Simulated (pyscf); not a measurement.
This saddle point was located with ωB97X-D3(BJ)/def2-SVP in PySCF.

```xyz
11

O      1.4459     1.2601     0.1748
H      0.9707     0.2431     0.4202
H      1.9617     1.5188     0.9577
C     -0.5343    -0.1028     0.8802
O     -1.2432    -0.4505    -0.3213
C     -2.3636    -1.1692    -0.1948
O     -3.0328    -1.5147    -1.1230
H      0.3504     1.1933     0.5148
H     -1.2012     0.4534     1.5690
H     -0.2393    -1.0204     1.4273
H     -2.6044    -1.4097     0.8718
```
Charge 0, spin multiplicity 1.

Surface: singlet, charge 0. Lowest wavenumbers (cm⁻¹): 2454i, 48, 96, 154, 223.

What reaction is this the transition state of?

H₂O + H₃C–O–CH=O ⇌ H₂O + H₃C–O–CH=O, a four-centre exchange read from left to right: H–O, C–H broken and H–O, C–H formed. At ωB97M-D3(BJ)/def2-TZVP it lies +82.5 kcal/mol from the left side and +82.5 kcal/mol from the right (each side as separated species at their lowest minima found). H₃C–O–CH=O lies 17.0 kcal/mol over its isomer H₃C–C(=O)–OH, and others may lie lower still (electronic energy, ωB97M-D3(BJ)). This is the saddle that the search found; another between the same sides may lie lower.
